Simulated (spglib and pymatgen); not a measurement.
Space group Cc (No. 9); a = 16.454 Å, b = 6.511 Å, c = 11.218 Å, α = γ = 90.00°, β = 102.27°

```
atom  site  symmetry       x       y       z
----  ----  --------  ------  ------  ------
Cs      4a         1  0.3102  0.2226  0.8478
Cs      4a         1  0.1914  0.2774  0.1526
Cs      4a         1  0.4973  0.2436  0.2507
H       4a         1  0.0008  0.0319  0.4928
Se      4a         1  0.3861  0.7138  0.0365
Se      4a         1  0.1165  0.2160  0.4648
O       4a         1  0.3461  0.2688  0.3865
O       4a         1  0.1522  0.2275  0.6149
O       4a         1  0.3433  0.5184  0.0985
O       4a         1  0.1532  0.0151  0.4019
O       4a         1  0.4897  0.6589  0.0534
O       4a         1  0.0085  0.1733  0.4464
O       4a         1  0.3749  0.0651  0.6060
O       4a         1  0.1227  0.4353  0.3933
```

Question: Decompose the zone-centre vibrations into irreducible representations and say which are IR or Raman active.

Answer: Point group m, 28 atoms in the primitive cell, 84 modes. Γ = 42A' + 42A''. Acoustic: 2A' + A''. IR active: 40A' + 41A''. Raman active: 40A' + 41A''. Silent: none. (Labels as in phonopy's character tables, standard setting.)

Coordinates from mp-1226195 of the Materials Project (computed, not measured). By spglib and pymatgen, symprec 0.01 Å.
